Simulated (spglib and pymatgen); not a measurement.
Space group Cmcm (No. 63); a = 12.9689 Å, b = 7.5836 Å, c = 9.6145 Å, α = 90.00°, β = 90.00°, γ = 90.00°

```tsv
atom	site	symmetry	x	y	z
Ce	8g	..m	0.3358	0.3352	0.2500
Ga	4c	m2m	0.0000	0.1313	0.2500
Ga	16h	1	0.1635	0.1730	0.0760
Ga	8f	m..	0.0000	0.6608	0.0599
Ga	8g	..m	0.1048	0.4430	0.2500
Ru	8e	2..	0.3261	0.0000	0.0000
Ru	4a	2/m..	0.0000	0.0000	0.0000
```

Primitive lattice vectors (Å):
```
 6.4845  -3.7918   0.0000
 6.4845   3.7918   0.0000
 0.0000   0.0000   9.6145
```

Question: Give the reciprocal lattice vectors (with 2π) and the volume of the Brillouin zone.

Answer: rows in 1/Å:
```
 0.4845  -0.8285   0.0000
 0.4845   0.8285   0.0000
 0.0000   0.0000   0.6535
```

Zone volume 0.5246 Å⁻³.

Question: Reduce the Γ-centred 5×5×4 Monkhorst–Pack mesh by symmetry and time reversal: how many points are left?

Answer: 27 of 100.

Structure: Materials Project mp-1214327, relaxed with DFT. Worked out with spglib and pymatgen to 0.01 Å.
